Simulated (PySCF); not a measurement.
Gas-phase reaction: GeHCl + 3 HCl ⇌ GeH4 + 2 Cl2

Method: PySCF energies plus ideal-gas RRHO corrections (1 bar). † marks an energy on the PBE0/def2-TZVP geometry and frequencies; other levels use their own. 6-31G* has spherical d functions here. All species are closed-shell singlets. B3LYP is the form with VWN-RPA correlation. Ge: all electrons, no relativistic terms. GeHCl: computed as isolated molecules; such fragments, hydroxides, amides, oligomers or adducts are transient or little studied in the gas.

HF/6-31G* gives ΔH°(298 K) = 341 kJ.

**Question.** What do M06-2X/def2-TZVP†, B3LYP/6-31G*, PBE/def2-SVP give?

**Answer.** M06-2X/def2-TZVP†: 306 kJ; B3LYP/6-31G*: 307 kJ; PBE/def2-SVP: 298 kJ. For scale, ΔH°(298 K) is 341 kJ at this level, 302 kJ at ωB97M-V/def2-TZVP†, and runs from 253 to 344 kJ over the 20 levels computed († marks an energy on the PBE0/def2-TZVP geometry).
